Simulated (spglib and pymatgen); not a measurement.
## Cs3As: a form to analyse

Cs₃As: hexagonal, a = 10.8583 Å, b = 10.8583 Å, c = 11.2922 Å, α = 90.00°, β = 90.00°, γ = 120.00°.

**Question.** Give the spacings of the planes (2 1 -1) and (-2 2 1) and the angle between them.

**Answer.** d(2 1 -1) = 3.390 Å, d(-2 2 1) = 4.341 Å, angle between normals 106.4°; both lie in the zone [102].

**Question.** Compute d for (0 -1 3) and (233) and their interplanar angle.

**Answer.** d(0 -1 3) = 3.495 Å, d(233) = 1.872 Å, angle between normals 80.5°; both lie in the zone [-6 3 1].

**Question.** Give the spacings of the planes (213) and (323) and the angle between them.

**Answer.** d(213) = 2.584 Å, d(323) = 1.872 Å, angle between normals 14.0°; both lie in the zone [-3 3 1].

Structure: Materials Project mp-542220, relaxed with DFT. By spglib and pymatgen, symprec 0.01 Å.
